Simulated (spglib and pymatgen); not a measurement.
Simulated powder pattern, Co Kα, λ = 1.79026 Å (kinematic, ideal powder, no thermal factors, no anomalous dispersion; the 14 strongest lines at most, above 1 %, up to 2θ = 90°):

```tsv
2θ (°)	I/Imax (%)
33.20	22
34.03	62
36.93	69
37.19	51
37.94	100
40.84	38
47.45	14
48.07	19
59.85	13
60.11	14
62.48	24
70.42	15
71.64	20
81.59	15
```

**Question.** Pick the candidate that matches the pattern.
A. Mg2Sn, Fm-3m (No. 225), a = b = c = 6.7603 Å, α = β = γ = 90.00°
B. CeSn3, Pm-3m (No. 221), a = b = c = 4.7215 Å, α = β = γ = 90.00°
C. CoSn, P6/mmm (No. 191), a = b = 5.2460 Å, c = 4.1876 Å, α = β = 90.00°, γ = 120.00°
D. Ce5Sn3, I4/mcm (No. 140), a = b = 12.6387 Å, c = 6.2661 Å, α = β = γ = 90.00°

**Answer.** D, Ce5Sn3, I4/mcm (No. 140), a = b = 12.6387 Å, c = 6.2661 Å, α = β = γ = 90.00°

Other candidates: Mg2Sn, DFT-relaxed, Materials Project mp-2343; CoSn, DFT-relaxed, Materials Project mp-20536; CeSn3, DFT-relaxed, Materials Project mp-1911.

Coordinates from mp-637308 of the Materials Project (computed, not measured). (spglib and pymatgen; tolerance 0.01 Å.)
